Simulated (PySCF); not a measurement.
Gas-phase reaction: (CH3)2SiCl2 + 5 C2H2 (acetylene) → SiCl2 + 4 C3H4 (cyclic)

Energies from PySCF (xtb for GFN2), thermal terms from the rigid-rotor harmonic-oscillator model, ideal gas at 1 bar. † marks an energy on the PBE0/def2-TZVP geometry and frequencies; other levels use their own. CCSD(T) freezes the core. 6-31G* has spherical d functions here. All species are closed-shell singlets. CCSD(T) isn't extrapolated to the basis-set limit.

| level | ΔH°(298 K), kJ |
|---|---|
| CCSD(T)/def2-SVP† | ? |
| GFN2-xTB | ? |
| HF/6-31G* | 283 |
| PBE0/def2-QZVP† | 146 |
| PBE0/def2-TZVP | 140 |
| ωB97M-V/def2-TZVP† | ? |

Some entries are withheld; supply them.


- CCSD(T)/def2-SVP†, ΔH°(298 K), kJ: 212
- GFN2-xTB, ΔH°(298 K), kJ: 62
- ωB97M-V/def2-TZVP†, ΔH°(298 K), kJ: 232
